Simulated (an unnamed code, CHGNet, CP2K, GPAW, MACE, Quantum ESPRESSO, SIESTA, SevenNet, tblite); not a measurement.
# Ge(100) slab, H on the bottom face, dimerised (64 atoms): other programs against plane waves

Aim: forces of Ge(100) slab, H on the bottom face, dimerised (64 atoms) at one geometry, from other programs and methods, against plane-wave PBE.

Results are calculated, not measured.

## (1) The cell

The cell holds 64 atoms (48 Ge and 16 H), with edges of 16.00, 8.00 and 17.96 Å. Recipe: diamond-structure Ge (a = 5.658 Å), (100) slab of 6 atomic planes, 4 x 2 surface cells, H on the broken bonds of the bottom face, 10 Å of vacuum; top atoms paired into dimers, p(2x2) buckling; displaced by a Gaussian of 0.02 Å. Then every atom was moved at random, 0.02 Å r.m.s. a Cartesian component (hydrogen 0.6 of that).

## (2) The reference input

Quantum ESPRESSO 7.5: Kohn-Sham DFT, PBE, SSSP efficiency 1.3.0 pseudopotentials, plane waves. Its input, pw.in:

```
&control
  calculation = 'scf'
  pseudo_dir = './pseudo'
  outdir = './tmp'
  disk_io = 'none'
  tprnfor = .true.
/
&system
  ibrav = 0
  nat = 64
  ntyp = 2
  ecutwfc = 45
  ecutrho = 360
  nosym = .true.
  occupations = 'smearing'
  smearing = 'fd'
  degauss = 0.003675
/
&electrons
  conv_thr = 3.2e-07
  electron_maxstep = 100
  mixing_beta = 0.2
  mixing_mode = 'local-TF'
  diagonalization = 'david'
/
ATOMIC_SPECIES
Ge 72.630 Ge.upf
H 1.008 H.upf
CELL_PARAMETERS angstrom
16.00324 0.00000 0.00000
0.00000 8.00162 0.00000
0.00000 0.00000 17.95585
ATOMIC_POSITIONS crystal
Ge 0.12606 0.25051 0.32667
Ge 0.00215 0.24699 0.40412
Ge 0.00001 0.49928 0.48454
Ge 0.12589 0.00659 0.56246
[... 58 atom lines left out ...]
H 0.87516 0.90082 0.28180
H 0.87623 0.59492 0.28067
K_POINTS gamma
```

```console
$ OMP_NUM_THREADS=1 mpirun -np 4 pw.x -in pw.in > output.txt
```

It took 4.7 min on 4 MPI ranks of Arm Neoverse V2, shared host; peak memory 5.8 GiB.

It converged with an r.m.s. force component of 0.61 eV/Å.

## (3) The other programs

- CHGNet: machine-learned potential, published weights.
- CP2K 2026.2: Gaussian basis with GTH pseudopotentials and a plane-wave density; labels give functional, basis (MOLOPT sets; SR short-range, UZH the newer set with its own potentials), grid cutoff/relative cutoff and solver (OT: orbital transformation; TRS4, TC2, SIGN: linear-scaling purification with its sparsity filter), or its built-in tight binding.
- GPAW 26.7.0: PAW with atomic orbitals (LCAO), plane waves or a real-space grid of spacing h.
- MACE: machine-learned potential, published weights.
- Quantum ESPRESSO 7.5: plane waves; labels (QE) give functional, pseudopotential set and cutoffs of waves/density.
- SIESTA 5.4.2: numerical atomic orbitals, whose automatically made sets are far from complete, with PseudoDojo norm-conserving potentials that we converted to its format (checked against plane waves on the same files for H, C, O, Si, Ge and Ca alone); labels give functional, basis size, energy shift and mesh cutoff.
- SevenNet: machine-learned potential, published weights.
- tblite 0.8.0: extended tight binding, driven from Python.

All use the same cell and atoms, and the electronic-structure runs the same k-mesh.

## (4) All runs compared

Differences are against the reference: forces as r.m.s. over components, share as that over the reference's r.m.s. force, slope as the fitted ratio of a run's forces to the reference's.

| run | Δ force, r.m.s. (meV/Å) | share (%) | slope | cores | CPU time | memory (GiB) |
| --- | --- | --- | --- | --- | --- | --- |
| reference | - | - | - | 4 | 19 min | 5.8 |
| CHGNet 0.3.0 potential | 261 | 42.7 | 1.005 | 1 | - | - |
| CP2K LDA, DZVP-MOLOPT-SR, 450/50 Ry, diagonalisation | 178 | 29.2 | 0.830 | 2 | - | - |
| CP2K PBE+D3(BJ), DZVP-MOLOPT-SR, 450/50 Ry, diagonalisation | 63.3 | 10.3 | 0.972 | 2 | - | - |
| CP2K PBE, DZVP-MOLOPT-SR, 225/50 Ry, diagonalisation (coarse) | 52.0 | 8.49 | 0.972 | 1 | - | - |
| CP2K PBE, DZVP-MOLOPT-SR, 450/50 Ry, diagonalisation | 51.4 | 8.40 | 0.972 | 2 | - | - |
| CP2K PBE, DZVP-MOLOPT-SR, 450/70 Ry, diagonalisation | 51.4 | 8.40 | 0.972 | 2 | - | - |
| CP2K PBE, DZVP-MOLOPT-SR, 630/50 Ry, diagonalisation | 51.4 | 8.40 | 0.972 | 2 | - | - |
| CP2K PBE, DZVP-UZH, 450/50 Ry, diagonalisation | 32.9 | 5.38 | 0.983 | 2 | - | - |
| CP2K PBE, SZV-MOLOPT-SR, 450/50 Ry, diagonalisation (coarse) | 323 | 52.9 | 1.138 | 1 | - | - |
| CP2K PBE, TZVP-MOLOPT (SR for Ge), 450/50 Ry, diagonalisation | 32.2 | 5.26 | 0.979 | 2 | - | - |
| CP2K r2SCAN, SCAN potentials, DZVP-UZH(SCAN), 600/50 Ry, diagonalisation | 236 | 38.5 | 0.837 | 4 | - | - |
| GPAW PBE, LCAO dzp, h 0.2 Å | 156 | 25.4 | 1.117 | 1 | - | - |
| GPAW PBE, LCAO dzp, h 0.2 Å, other mixer settings | 155 | 25.4 | 1.117 | 1 | - | - |
| GPAW PBE, LCAO sz(dzp), h 0.2 Å (coarse) | 601 | 98.2 | 1.362 | 1 | - | - |
| GPAW PBE, plane waves 350 eV | 105 | 17.1 | 1.058 | 4 | - | - |
| MACE MP-0b3 medium potential | 221 | 36.0 | 0.860 | 1 | - | - |
| QE PBE, gbrv-1.5, 40/200 Ry | 5.15 | 0.842 | 0.999 | 4 | 12 min | 2.9 |
| QE PBE, sssp-1.3.0-efficiency, 25/200 Ry (coarse) | 13.2 | 2.15 | 0.995 | 4 | 8.6 min | 2.6 |
| SIESTA PBE, DZ, shift 0.01 Ry, mesh 300 Ry (coarse) | 130 | 21.3 | 1.118 | 1 | - | - |
| SIESTA PBE, DZP, shift 0.01 Ry, mesh 300 Ry | 117 | 19.1 | 1.084 | 1 | - | - |
| SIESTA PBE, SZ, shift 0.01 Ry, mesh 300 Ry (coarse) | 659 | 108 | 1.510 | 1 | - | - |
| SIESTA PBE, TZP, shift 0.01 Ry, mesh 300 Ry | 107 | 17.5 | 1.087 | 1 | - | - |
| SevenNet l3i5 potential | 261 | 42.6 | 0.888 | 1 | - | - |
| tblite GFN1-xTB | 318 | 52.0 | 1.185 | 1 | - | - |

Rows marked coarse were listed beforehand as settings not expected to be converged; some can still land near the reference.

Left out of this page: tblite IPEA1-xTB (killed or ended with an error).

Runs without a result: CP2K GFN1-xTB, diagonalisation (not converged); SIESTA PBE, DZP, shift 0.002 Ry, mesh 300 Ry (cut off at its time limit).

CPU time is summed over cores on shared hosts, so it is rough.

## (5) Findings

Forces lie from 0.84 % (QE PBE, gbrv-1.5, 40/200 Ry) to 108 % (SIESTA PBE, SZ, shift 0.01 Ry, mesh 300 Ry, coarse) of the reference's r.m.s. force of 0.61 eV/Å away from it. Other PBE runs on plane waves or a grid: GPAW PBE, plane waves 350 eV 17 % and QE PBE, gbrv-1.5, 40/200 Ry 0.84 % of the r.m.s. force; the reference has errors of its own, so differences under a few per cent don't tell which side is nearer the exact PBE result. GPAW PBE, plane waves 350 eV stands apart from the other plane-wave or grid runs, so its own grid or potentials are the likelier cause. The PBE runs in local orbitals, coarse settings apart, differ by 5.3 % (CP2K PBE, TZVP-MOLOPT (SR for Ge), 450/50 Ry, diagonalisation) to 25 % (GPAW PBE, LCAO dzp, h 0.2 Å); basis, grid and potentials can all enter.

Tight binding differs by 52 % (tblite GFN1-xTB); it is another model, with fitted parameters of its own, and the xTB methods hold dispersion. Machine-learned potentials differ by 36 % (MACE MP-0b3 medium potential) to 43 % (CHGNet 0.3.0 potential); they were trained on other programs' data. The reference samples few k-points for this cell, and its sampling error, which other DFT runs on the same mesh share, can be part of so large a difference. Rows with another functional or a dispersion term differ by 10 % (CP2K PBE+D3(BJ), DZVP-MOLOPT-SR, 450/50 Ry, diagonalisation) to 39 % (CP2K r2SCAN, SCAN potentials, DZVP-UZH(SCAN), 600/50 Ry, diagonalisation), which mixes the change of model with differences of basis and potentials, some of them made for another functional. Runs with settings chosen to be coarse differ by 2.2 % (QE PBE, sssp-1.3.0-efficiency, 25/200 Ry) to 108 % (SIESTA PBE, SZ, shift 0.01 Ry, mesh 300 Ry), their programs' other errors included. SIESTA PBE, DZ, shift 0.01 Ry, mesh 300 Ry stiffens the forces by a factor of 1.12 while following their directions (correlation 0.988). From CP2K PBE, DZVP-MOLOPT-SR, 225/50 Ry, diagonalisation to the finer CP2K PBE, DZVP-MOLOPT-SR, 630/50 Ry, diagonalisation the share goes from 8.49 to 8.40 %, so the grid isn't what parts these runs from the reference.

Caveats: Periodic xTB results under one method name differ between programs and library versions. The potentials hold different valence shells: 688 electrons in the reference, 208 in CP2K with TZVP-MOLOPT and 208 in GPAW; this bears on differences. GPAW's setups keep the filled d shell of Ge in the core. Machine-learned potentials mimic data converged in k, so the reference's own k-point error enters their differences. The runs have no spin polarisation, so any moments at edges, vacancies or dangling bonds can't form. The electronic-structure runs sample only Γ, in a cell whose shortest periodic width is 8 Å, which is coarse for a cell with partly filled levels. The reference's 45/360 Ry lie under the cutoffs that SSSP recommends for H (60/480 Ry). The slab repeats along its normal with no dipole correction. Spin–orbit coupling is left out. Where levels are smeared, the DFT runs use Fermi–Dirac occupations at 580 K (0.05 eV), and energies are free energies. The atoms were displaced at random, and shares hang on the size of the forces that this gives. The reference's cutoffs and mesh weren't converged further here.

[Logs are printed without paths, hosts, clocks, repeated set-up lines and the standing remarks that a program may print on its own settings, such as how far it seeks lower states.]

[Hosts, paths, dates, database ids (printed as entryN), source tags and the programs' standing remarks are cut or masked in the printed files.]

[Cells were taken only where this reference lay near another plane-wave run.]
